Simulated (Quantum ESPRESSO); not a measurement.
# 1T-SnTe2, 2 layers, AA stacking: a series in the field along the normal, part 3 of 4

What law, if any, do the results for 1T-SnTe2, 2 layers, AA stacking follow against the field along the normal?

Quantum ESPRESSO 7.5; plane-wave DFT, PBE, GBRV ultrasoft pseudopotentials.

So far. Step 2 (Variable-cell relaxation of the reference):  The last row is no step: it is a fresh SCF in the final cell with a new plane-wave basis, -127 meV from the row before. Step 3 (Self-consistent run, 0 V/Å): By band count these two levels touch or overlap: there is no gap, and they are no band edges.

## Step 5: Band structure, 0 V/Å

Bands along a path place the edges.

The input, m0.bands.in:

```
&control
  prefix = 'm0.bands'
  outdir = './out'
  pseudo_dir = './pseudo'
  calculation = 'bands'
  tefield = .true.
  dipfield = .true.
/
&system
  ibrav = 0
  nat = 6
  ntyp = 2
  ecutwfc = 40
  ecutrho = 200
  occupations = 'smearing'
  smearing = 'fd'
  degauss = 0.002
  edir = 3
  emaxpos = 0.97
  eopreg = 0.04
  eamp = 0.0
  nbnd = 32
/
&electrons
  conv_thr = 1e-07
  mixing_beta = 0.4
  electron_maxstep = 120
  mixing_mode = 'local-TF'
/
ATOMIC_SPECIES
  Te  127.6000  te_pbe_v1.uspp.F.UPF
  Sn  118.7100  sn_pbe_v1.4.uspp.F.UPF
CELL_PARAMETERS angstrom
  4.15399476400000 0.00000000000000 0.00000000000000
  -2.07699738200000 3.59746499300000 0.00000000000000
  0.00000000000000 0.00000000000000 26.20469220500000
ATOMIC_POSITIONS crystal
  Te  0.666666666700 0.333333333300 0.320411487600
  Sn  0.000000000000 0.000000000000 0.386763608800
  Te  0.333333333300 0.666666666700 0.456850181100
  Te  0.666666666700 0.333333333300 0.543149818900
  Sn  0.000000000000 0.000000000000 0.613236391200
  Te  0.333333333300 0.666666666700 0.679588512400
K_POINTS crystal_b
4
  0.0000000000 0.0000000000 0.0000000000 10
  0.5000000000 0.0000000000 0.0000000000 10
  0.3333333333 0.3333333333 0.0000000000 10
  0.0000000000 0.0000000000 0.0000000000 1
```

Started as:

```bash
cp -r out/m0.scf.save out/m0.bands.save
cp out/m0.scf.xml out/m0.bands.xml
OMP_NUM_THREADS=1 mpirun -n 4 pw.x -nk 4 -in m0.bands.in > m0.bands.out
```

Log:

```text
[banner, memory and clock lines left out]
Program PWSCF v.7.5 starts

          URL

     Presently no symmetry can be used with electric field

     Atomic positions and unit cell read from directory:
     ./out/m0.bands.save/

     G-vector sticks info

     bravais-lattice index     =            0
     lattice parameter (alat)  =       7.8499  a.u.
     unit-cell volume          =    2642.6411 (a.u.)^3
     number of atoms/cell      =            6
     number of atomic types    =            2
     number of electrons       =        52.00
     number of Kohn-Sham states=           32
     kinetic-energy cutoff     =      40.0000  Ry
     charge density cutoff     =     200.0000  Ry
     Exchange-correlation=  SLA  PW   PBX  PBC
                           (   1   4   3   4   0   0   0)

     celldm(1)=   7.849912  celldm(2)=   0.000000  celldm(3)=   0.000000
     celldm(4)=   0.000000  celldm(5)=   0.000000  celldm(6)=   0.000000

     crystal axes: (cart. coord. in units of alat)
               a(1) = (   1.000000   0.000000   0.000000 )
               a(2) = (  -0.500000   0.866025   0.000000 )
               a(3) = (   0.000000   0.000000   6.308311 )

     reciprocal axes: (cart. coord. in units 2 pi/alat)
               b(1) = (  1.000000  0.577350 -0.000000 )
               b(2) = (  0.000000  1.154701  0.000000 )
               b(3) = (  0.000000 -0.000000  0.158521 )

     PseudoPot. # 1 for Te read from file:
     ./pseudo/te_pbe_v1.uspp.F.UPF
     Pseudo is Ultrasoft + core correction, Zval =  6.0
     Generated by new atomic code, or converted to UPF format
     Using radial grid of  891 points,  5 beta functions with:
                l(1) =   0
                l(2) =   0
                l(3) =   1
                l(4) =   1
                l(5) =   2
     Q(r) pseudized with  6 coefficients,  rinner =    1.800   1.800   1.800
                                                       1.800   1.800

     PseudoPot. # 2 for Sn read from file:
     ./pseudo/sn_pbe_v1.4.uspp.F.UPF
     Pseudo is Ultrasoft + core correction, Zval = 14.0
     Generated by new atomic code, or converted to UPF format
     Using radial grid of  891 points,  6 beta functions with:
                l(1) =   0
                l(2) =   0
                l(3) =   1
                l(4) =   1
                l(5) =   2
                l(6) =   2
     Q(r) pseudized with  8 coefficients,  rinner =    1.350   1.350   1.350
                                                       1.350   1.350

     atomic species   valence    mass     pseudopotential
     Te                6.00   127.60000     Te( 1.00)
     Sn               14.00   118.71000     Sn( 1.00)

     No symmetry found

   Cartesian axes

     site n.     atom                  positions (alat units)
         1        Te     tau(   1) = (   0.5000000   0.2886751   2.0212554  )
         2        Sn     tau(   2) = (   0.0000000   0.0000000   2.4398253  )
         3        Te     tau(   3) = (  -0.0000000   0.5773503   2.8819532  )
         4        Te     tau(   4) = (   0.5000000   0.2886751   3.4263582  )
         5        Sn     tau(   5) = (   0.0000000   0.0000000   3.8684861  )
         6        Te     tau(   6) = (  -0.0000000   0.5773503   4.2870559  )

     number of k points=    31  Fermi-Dirac smearing, width (Ry)=  0.0020
                       cart. coord. in units 2pi/alat
        k(    1) = (   0.0000000   0.0000000   0.0000000), wk =   0.0645161
        k(    2) = (   0.0500000   0.0288675   0.0000000), wk =   0.0645161
        k(    3) = (   0.1000000   0.0577350   0.0000000), wk =   0.0645161
        k(    4) = (   0.1500000   0.0866025   0.0000000), wk =   0.0645161
        k(    5) = (   0.2000000   0.1154701   0.0000000), wk =   0.0645161
        k(    6) = (   0.2500000   0.1443376   0.0000000), wk =   0.0645161
        k(    7) = (   0.3000000   0.1732051   0.0000000), wk =   0.0645161
        k(    8) = (   0.3500000   0.2020726   0.0000000), wk =   0.0645161
        k(    9) = (   0.4000000   0.2309401   0.0000000), wk =   0.0645161
        k(   10) = (   0.4500000   0.2598076   0.0000000), wk =   0.0645161
        k(   11) = (   0.5000000   0.2886751   0.0000000), wk =   0.0645161
        k(   12) = (   0.4833333   0.3175426   0.0000000), wk =   0.0645161
        k(   13) = (   0.4666667   0.3464102   0.0000000), wk =   0.0645161
        k(   14) = (   0.4500000   0.3752777   0.0000000), wk =   0.0645161
        k(   15) = (   0.4333333   0.4041452   0.0000000), wk =   0.0645161
        k(   16) = (   0.4166667   0.4330127   0.0000000), wk =   0.0645161
        k(   17) = (   0.4000000   0.4618802   0.0000000), wk =   0.0645161
        k(   18) = (   0.3833333   0.4907477   0.0000000), wk =   0.0645161
        k(   19) = (   0.3666667   0.5196152   0.0000000), wk =   0.0645161
        k(   20) = (   0.3500000   0.5484828   0.0000000), wk =   0.0645161
        k(   21) = (   0.3333333   0.5773503   0.0000000), wk =   0.0645161
        k(   22) = (   0.3000000   0.5196152   0.0000000), wk =   0.0645161
        k(   23) = (   0.2666667   0.4618802   0.0000000), wk =   0.0645161
        k(   24) = (   0.2333333   0.4041452   0.0000000), wk =   0.0645161
        k(   25) = (   0.2000000   0.3464102   0.0000000), wk =   0.0645161
        k(   26) = (   0.1666667   0.2886751   0.0000000), wk =   0.0645161
        k(   27) = (   0.1333333   0.2309401   0.0000000), wk =   0.0645161
        k(   28) = (   0.1000000   0.1732051   0.0000000), wk =   0.0645161
        k(   29) = (   0.0666667   0.1154701   0.0000000), wk =   0.0645161
        k(   30) = (   0.0333333   0.0577350   0.0000000), wk =   0.0645161
        k(   31) = (   0.0000000   0.0000000   0.0000000), wk =   0.0645161

     Dense  grid:   126409 G-vectors     FFT dimensions: (  36,  36, 225)

     Smooth grid:    90259 G-vectors     FFT dimensions: (  32,  32, 200)

     The potential is recalculated from file :
     ./out/m0.bands.save/charge-density

     negative rho (up, down):  7.257E-05 0.000E+00

     Adding external electric field

     Computed dipole along edir(3) :
        Dipole                0.0001 Ry au,          0.0002 Debye
        Dipole field          0.0000 Ry au,

        Potential amp.       -0.0000 Ry
        Total length         47.5389 bohr

     Starting wfcs are   34 randomized atomic wfcs

     Band Structure Calculation
     Davidson diagonalization with overlap

     ethr =  1.92E-10,  avg # of iterations = 60.3

     End of band structure calculation

          k = 0.0000 0.0000 0.0000 ( 11217 PWs)   bands (ev):

   -20.6912 -20.6912 -20.6909 -20.6909 -20.6678 -20.6674 -20.6658 -20.6658
[...]
k = 0.4500 0.2598 0.0000 ( 11308 PWs)   bands (ev):

   -20.7081 -20.7077 -20.6819 -20.6815 -20.6739 -20.6736 -20.6581 -20.6578
   -20.6550 -20.6546 -10.4417  -9.9127  -9.7211  -9.5972  -6.5011  -6.2055
    -4.2110  -3.2010  -2.6454  -1.9657  -1.3905  -1.3556  -1.2196  -0.4000
    -0.2273   0.6528   0.7550   1.3096   3.6158   3.9665   4.1533   4.2958

          k = 0.5000 0.2887 0.0000 ( 11274 PWs)   bands (ev):

   -20.7086 -20.7082 -20.6818 -20.6815 -20.6741 -20.6738 -20.6578 -20.6574
   -20.6546 -20.6543 -10.3484  -9.8330  -9.7035  -9.6600  -6.5511  -6.2740
    -4.2644  -3.2596  -2.6187  -1.9905  -1.4455  -1.3803  -1.2419  -0.4174
    -0.2135   0.6420   0.7048   1.2885   3.6075   3.9252   4.1388   4.2903

          k = 0.4833 0.3175 0.0000 ( 11292 PWs)   bands (ev):

   -20.7084 -20.7080 -20.6820 -20.6817 -20.6740 -20.6737 -20.6579 -20.6575
   -20.6546 -20.6543 -10.3425  -9.8301  -9.6997  -9.6575  -6.5493  -6.2810
    -4.2564  -3.2513  -2.6322  -2.0583  -1.4423  -1.4085  -1.2415  -0.4587
    -0.1875   0.5962   0.7463   1.3383   3.6857   3.9528   4.1398   4.2030

          k = 0.4667 0.3464 0.0000 ( 11312 PWs)   bands (ev):

   -20.7078 -20.7074 -20.6825 -20.6822 -20.6736 -20.6733 -20.6582 -20.6578
   -20.6547 -20.6543 -10.3249  -9.8214  -9.6886  -9.6503  -6.5442  -6.3018
    -4.2324  -3.2263  -2.6774  -2.2079  -1.5817  -1.3809  -1.2351  -0.5259
    -0.1816   0.5216   0.8565   1.4437   3.8969   3.9452   4.1522   4.1747

          k = 0.4500 0.3753 0.0000 ( 11318 PWs)   bands (ev):

   -20.7069 -20.7065 -20.6834 -20.6831 -20.6730 -20.6727 -20.6586 -20.6583
   -20.6548 -20.6544 -10.2960  -9.8082  -9.6709  -9.6389  -6.5367  -6.3360
    -4.1927  -3.1851  -2.7650  -2.3786  -1.7225  -1.4786  -1.2085  -0.5196
    -0.2959   0.4864   1.0390   1.5161   3.8894   4.1820   4.1913   4.3392

          k = 0.4333 0.4041 0.0000 ( 11324 PWs)   bands (ev):

   -20.7056 -20.7053 -20.6846 -20.6843 -20.6722 -20.6719 -20.6593 -20.6590
   -20.6549 -20.6546 -10.2563  -9.7922  -9.6478  -9.6243  -6.5285  -6.3822
    -4.1376  -3.1292  -2.8974  -2.5446  -1.8218  -1.6813  -1.1775  -0.5143
    -0.4257   0.4913   1.2682   1.4897   3.9455   4.2272   4.4269   4.6129

          k = 0.4167 0.4330 0.0000 ( 11328 PWs)   bands (ev):

   -20.7042 -20.7038 -20.6861 -20.6858 -20.6712 -20.6709 -20.6601 -20.6597
   -20.6551 -20.6547 -10.2066  -9.7764  -9.6211  -9.6076  -6.5215  -6.4379
    -4.0678  -3.0941  -3.0241  -2.6965  -1.9216  -1.8780  -1.1479  -0.7693
    -0.2888   0.5095   1.3595   1.5036   4.1105   4.2785   4.4433   4.9599

          k = 0.4000 0.4619 0.0000 ( 11340 PWs)   bands (ev):

   -20.7025 -20.7022 -20.6878 -20.6874 -20.6701 -20.6697 -20.6610 -20.6606
   -20.6552 -20.6549 -10.1482  -9.7650  -9.5931  -9.5897  -6.5176  -6.4987
    -3.9843  -3.2431  -2.9563  -2.8344  -2.1527  -1.9174  -1.1223  -1.0085
    -0.1380   0.5279   1.1640   1.7123   4.2555   4.3254   4.4176   5.3666

          k = 0.3833 0.4907 0.0000 ( 11336 PWs)   bands (ev):

   -20.7008 -20.7004 -20.6896 -20.6892 -20.6688 -20.6685 -20.6619 -20.6616
   -20.6554 -20.6551 -10.0825  -9.7632  -9.5717  -9.5668  -6.5586  -6.5183
    -3.8890  -3.3942  -2.9657  -2.8541  -2.3427  -1.9809  -1.1846  -1.1061
     0.0144   0.5406   0.9463   1.8724   4.2162   4.3020   4.6565   5.6184

          k = 0.3667 0.5196 0.0000 ( 11360 PWs)   bands (ev):

   -20.6990 -20.6986 -20.6914 -20.6911 -20.6675 -20.6671 -20.6630 -20.6627
   -20.6556 -20.6552 -10.0116  -9.7767  -9.5545  -9.5456  -6.6103  -6.5233
    -3.7862  -3.5137  -3.0968  -2.7381  -2.4699  -2.1000  -1.2625  -1.1074
     0.1626   0.5429   0.7405   1.9736   4.1598   4.3139   4.8631   5.5583

          k = 0.3500 0.5485 0.0000 ( 11330 PWs)   bands (ev):

   -20.6973 -20.6969 -20.6932 -20.6928 -20.6662 -20.6659 -20.6640 -20.6637
   -20.6557 -20.6553  -9.9383  -9.8103  -9.5402  -9.5331  -6.6460  -6.5301
    -3.6879  -3.5929  -3.2145  -2.6153  -2.5307  -2.2568  -1.2535  -1.1351
     0.2999   0.5313   0.5741   2.0210   4.1660   4.2895   4.9710   5.5733

          k = 0.3333 0.5774 0.0000 ( 11352 PWs)   bands (ev):

   -20.6962 -20.6959 -20.6942 -20.6939 -20.6651 -20.6650 -20.6648 -20.6647
   -20.6557 -20.6554  -9.8669  -9.8668  -9.5320  -9.5316  -6.6591  -6.5338
    -3.6305  -3.6305  -3.2697  -2.5378  -2.5378  -2.3619  -1.1942  -1.1941
     0.3816   0.5045   0.5045   2.0320   4.2256   4.2257   4.9913   5.6753

          k = 0.3000 0.5196 0.0000 ( 11334 PWs)   bands (ev):

   -20.6985 -20.6981 -20.6918 -20.6915 -20.6670 -20.6667 -20.6636 -20.6633
   -20.6555 -20.6552 -10.0497  -9.7683  -9.5489  -9.5446  -6.6019  -6.5051
    -3.6985  -3.6042  -3.0837  -2.7226  -2.4604  -2.1089  -1.3720  -1.0285
     0.3123   0.4256   0.7104   2.0214   4.0473   4.4231   4.9748   5.3940

          k = 0.2667 0.4619 0.0000 ( 11322 PWs)   bands (ev):

   -20.7005 -20.7001 -20.6892 -20.6889 -20.6685 -20.6682 -20.6632 -20.6629
   -20.6552 -20.6549 -10.3076  -9.8433  -9.6110  -9.5045  -6.4364  -6.3914
    -3.7242  -3.5150  -2.7585  -2.7357  -2.3832  -1.7646  -1.4648  -0.9088
     0.2872   0.4037   0.9260   2.0236   3.9491   4.5190   4.9181   5.1979

          k = 0.2333 0.4041 0.0000 ( 11284 PWs)   bands (ev):

   -20.7013 -20.7009 -20.6873 -20.6869 -20.6695 -20.6692 -20.6636 -20.6633
   -20.6555 -20.6551 -10.6061 -10.0496  -9.7324  -9.4443  -6.1988  -6.1795
    -3.6054  -3.3904  -2.4911  -2.4889  -2.3069  -1.4398  -1.3077  -0.8697
     0.2223   0.5326   1.1426   2.0274   3.9943   4.3337   4.8079   5.2264

          k = 0.2000 0.3464 0.0000 ( 11278 PWs)   bands (ev):

   -20.7008 -20.7005 -20.6861 -20.6858 -20.6699 -20.6696 -20.6643 -20.6640
   -20.6567 -20.6564 -10.9114 -10.3014  -9.8945  -9.4299  -5.9501  -5.8880
    -3.3587  -3.1582  -2.4278  -2.0929  -1.9767  -1.2586  -0.9799  -0.7270
     0.0943   0.7635   1.3794   1.9992   4.0788   4.1156   4.7212   5.1324

          k = 0.1667 0.2887 0.0000 ( 11296 PWs)   bands (ev):

   -20.6994 -20.6990 -20.6859 -20.6856 -20.6697 -20.6693 -20.6650 -20.6647
   -20.6588 -20.6585 -11.1980 -10.5566 -10.0748  -9.4647  -5.7587  -5.5526
    -3.0179  -2.7808  -2.1974  -1.7149  -1.6386  -1.1137  -0.6209  -0.4197
    -0.0305   0.9827   1.6379   1.9212   4.0124   4.0291   4.6748   4.8865

          k = 0.1333 0.2309 0.0000 ( 11286 PWs)   bands (ev):

   -20.6972 -20.6969 -20.6866 -20.6862 -20.6689 -20.6686 -20.6655 -20.6652
   -20.6614 -20.6610 -11.4486 -10.7889 -10.2509  -9.5324  -5.6638  -5.2189
    -2.5800  -2.2740  -1.7457  -1.4970  -1.3635  -0.7300  -0.3996  -0.0824
     0.0010   1.0934   1.8248   1.9151   3.8231   4.0932   4.4009   4.6190

          k = 0.1000 0.1732 0.0000 ( 11248 PWs)   bands (ev):

   -20.6949 -20.6946 -20.6879 -20.6876 -20.6679 -20.6676 -20.6660 -20.6656
   -20.6637 -20.6634 -11.6522 -10.9819 -10.4046  -9.6110  -5.6505  -4.9345
    -2.0495  -1.7005  -1.2494  -1.2354  -1.0677  -0.3391  -0.2934   0.2073
     0.2514   1.0134   1.8277   2.1536   3.5944   4.0487   4.1191   4.3986

          k = 0.0667 0.1155 0.0000 ( 11218 PWs)   bands (ev):

   -20.6930 -20.6926 -20.6894 -20.6891 -20.6669 -20.6666 -20.6665 -20.6662
   -20.6652 -20.6649 -11.8017 -11.1255 -10.5228  -9.6812  -5.6762  -4.7325
    -1.5876  -1.1860  -0.9842  -0.7357  -0.4437  -0.2404   0.0016   0.3872
     0.5408   0.7483   2.0200   2.1000   3.4462   3.7210   3.8362   4.2481

          k = 0.0333 0.0577 0.0000 ( 11245 PWs)   bands (ev):

   -20.6916 -20.6913 -20.6907 -20.6904 -20.6674 -20.6671 -20.6661 -20.6657
   -20.6657 -20.6654 -11.8929 -11.2137 -10.5969  -9.7288  -5.7048  -4.6192
    -1.4434  -0.7189  -0.5350  -0.1313  -0.1305   0.1552   0.1837   0.3543
     0.5391   0.7097   1.6331   2.2260   3.3500   3.3580   3.6326   4.0761

          k = 0.0000 0.0000 0.0000 ( 11217 PWs)   bands (ev):

   -20.6912 -20.6912 -20.6909 -20.6909 -20.6678 -20.6674 -20.6658 -20.6658
   -20.6654 -20.6654 -11.9236 -11.2434 -10.6221  -9.7455  -5.7164  -4.5836
    -1.4267  -0.3734  -0.3734  -0.0120   0.1400   0.1400   0.3273   0.3273
     0.7095   0.7095   1.2644   2.1714   3.1624   3.5305   3.5305   3.7550

     XML data file, pseudopotentials, collected wavefunctions

                                        0.00s GPU  (     601 calls)
```

The job ended after 60 s (4 MPI ranks of Arm Neoverse V1, shared host; peak memory 0.5 GiB).

Numbers from this step:

```
valence top, on the run's zero       : 1.093 eV
conduction bottom, on the run's zero : 0.5045 eV
```

Band numbers count within the set of bands kept for display. Electronic bands along the path, in eV, zero at the Fermi level; # counts the bands kept:

| point | #9 | #10 | #11 | #12 | #13 | #14 | #15 | #16 |
| --- | --- | --- | --- | --- | --- | --- | --- | --- |
| Γ | -0.62 | -0.62 | -0.24 | -0.24 | 0.31 | 1.22 | 2.21 | 2.58 |
| halfway | -1.71 | -0.98 | -0.50 | -0.12 | 0.25 | 0.98 | 2.88 | 3.27 |
| M | -2.19 | -1.37 | -1.16 | -0.31 | -0.25 | 0.34 | 2.66 | 2.97 |
| halfway | -2.10 | -1.72 | -1.24 | -0.44 | 0.41 | 0.55 | 3.16 | 3.33 |
| K | -2.14 | -2.14 | -0.57 | -0.45 | -0.45 | 1.08 | 3.28 | 3.28 |
| halfway | -1.57 | -1.37 | -0.98 | 0.03 | 0.69 | 0.97 | 3.06 | 3.08 |
| Γ | -0.62 | -0.62 | -0.24 | -0.24 | 0.31 | 1.22 | 2.21 | 2.58 |

By band count these two levels touch or overlap: there is no gap, and they are no band edges.

## Step 6: Self-consistent run, 0.05 V/Å

The input, m1.scf.in:

```
&control
  prefix = 'm1.scf'
  outdir = './out'
  pseudo_dir = './pseudo'
  calculation = 'scf'
  tprnfor = .true.
  tefield = .true.
  dipfield = .true.
/
&system
  ibrav = 0
  nat = 6
  ntyp = 2
  ecutwfc = 40
  ecutrho = 200
  occupations = 'smearing'
  smearing = 'fd'
  degauss = 0.002
  edir = 3
  emaxpos = 0.97
  eopreg = 0.04
  eamp = 0.00097235
  nbnd = 32
/
&electrons
  conv_thr = 1e-09
  mixing_beta = 0.4
  electron_maxstep = 120
  mixing_mode = 'plain'
  startingpot = 'file'
/
ATOMIC_SPECIES
  Te  127.6000  te_pbe_v1.uspp.F.UPF
  Sn  118.7100  sn_pbe_v1.4.uspp.F.UPF
CELL_PARAMETERS angstrom
  4.15399476400000 0.00000000000000 0.00000000000000
  -2.07699738200000 3.59746499300000 0.00000000000000
  0.00000000000000 0.00000000000000 26.20469220500000
ATOMIC_POSITIONS crystal
  Te  0.666666666700 0.333333333300 0.320411487600
  Sn  0.000000000000 0.000000000000 0.386763608800
  Te  0.333333333300 0.666666666700 0.456850181100
  Te  0.666666666700 0.333333333300 0.543149818900
  Sn  0.000000000000 0.000000000000 0.613236391200
  Te  0.333333333300 0.666666666700 0.679588512400
K_POINTS automatic
  6 6 1 0 0 0
```

Started as:

```bash
cp -r out/m0.scf.save out/m1.scf.save
OMP_NUM_THREADS=1 mpirun -n 4 pw.x -nk 2 -in m1.scf.in > m1.scf.out
```

Log:

```text
[banner, memory and clock lines left out]
Program PWSCF v.7.5 starts
[...]
number of electrons       =        52.00
     number of Kohn-Sham states=           32
     kinetic-energy cutoff     =      40.0000  Ry
     charge density cutoff     =     200.0000  Ry
[...]
number of k points=    20  Fermi-Dirac smearing, width (Ry)=  0.0020
[...]
Dense  grid:   126409 G-vectors     FFT dimensions: (  36,  36, 225)
[...]
The initial density is read from file :
[...]
negative rho (up, down):  7.257E-05 0.000E+00
[...]
Starting wfcs are   34 randomized atomic wfcs
[...]
negative rho (up, down):  7.229E-05 0.000E+00
[...]
estimated scf accuracy    <       0.08225132 Ry
[...]
negative rho (up, down):  7.015E-05 0.000E+00
[...]
estimated scf accuracy    <      23.81010115 Ry
[...]
negative rho (up, down):  6.939E-05 0.000E+00
[...]
estimated scf accuracy    <       0.00995027 Ry
[...]
negative rho (up, down):  6.941E-05 0.000E+00
[...]
estimated scf accuracy    <       0.00327021 Ry
[...]
negative rho (up, down):  6.954E-05 0.000E+00
[...]
estimated scf accuracy    <       0.00125182 Ry
[...]
negative rho (up, down):  7.022E-05 0.000E+00
[...]
estimated scf accuracy    <       0.00099374 Ry
[...]
negative rho (up, down):  7.148E-05 0.000E+00
[...]
estimated scf accuracy    <       0.00051506 Ry
[...]
negative rho (up, down):  7.164E-05 0.000E+00
[...]
estimated scf accuracy    <       0.00010198 Ry
[...]
negative rho (up, down):  7.176E-05 0.000E+00
[...]
estimated scf accuracy    <       0.00006514 Ry
[...]
negative rho (up, down):  7.243E-05 0.000E+00
[...]
estimated scf accuracy    <       0.00004530 Ry
[...]
negative rho (up, down):  7.254E-05 0.000E+00
[...]
estimated scf accuracy    <       0.00000063 Ry
[...]
negative rho (up, down):  7.253E-05 0.000E+00
[...]
estimated scf accuracy    <       0.00000019 Ry
[...]
negative rho (up, down):  7.253E-05 0.000E+00
[...]
estimated scf accuracy    <       0.00000010 Ry
[...]
negative rho (up, down):  7.253E-05 0.000E+00
[...]
estimated scf accuracy    <          6.3E-09 Ry
[...]
negative rho (up, down):  7.254E-05 0.000E+00
[...]
Computed dipole along edir(3) :
        Dipole                0.0933 Ry au,          0.2371 Debye
        Dipole field          0.0004 Ry au,
        E field amplitude [Ha a.u.]:  9.7235E-04
        Potential amp.        0.0503 Ry
        Total length         47.5389 bohr
[...]
the Fermi energy is     0.9575 ev
!    total energy              =    -424.50702185 Ry
     estimated scf accuracy    <          9.9E-10 Ry
     smearing contrib. (-TS)   =      -0.00056644 Ry
     internal energy E=F+TS    =    -424.50645541 Ry
[...]
one-electron contribution =   -1878.38812865 Ry
     hartree contribution      =     956.33189795 Ry
     xc contribution           =    -143.78364924 Ry
     ewald contribution        =     641.33356454 Ry
     electric field correction =      -0.00014002 Ry
     convergence has been achieved in  15 iterations
     negative rho (up, down):  7.254E-05 0.000E+00
[...]
Total force =     0.010374     Total SCF correction =     0.000137
[...]
```

Run time: 55 s. Hardware: 4 MPI ranks; peak memory 0.64 GiB; 3.7 min of CPU time.

Numbers from this step:

| Quantity | Value |
| --- | --- |
| free energy | -5775.7123 eV |
| energy at zero smearing | -5775.7084 eV |
| Fermi energy | 0.9575 eV |
| dipole along the normal | 0.04936 e·Å |
| valence top, on the run's zero | 0.9898 eV |
| conduction bottom, on the run's zero | 0.5131 eV |

By band count these two levels touch or overlap: there is no gap, and they are no band edges.

(Part 3 of 4 ends here.)

[Logs are printed without paths, hosts, clocks, repeated set-up lines and the standing remarks that a program may print on its own settings, such as how far it seeks lower states.]

[Hosts, paths, dates, database ids (printed as entryN), source tags and the programs' standing remarks are cut or masked in the printed files.]

[Maps of the electrostatic potential energy from the unnamed code leave out the sawtooth potential of an applied field or a dipole correction, so their vacuum need not be flat; planar profiles and work functions include it.]
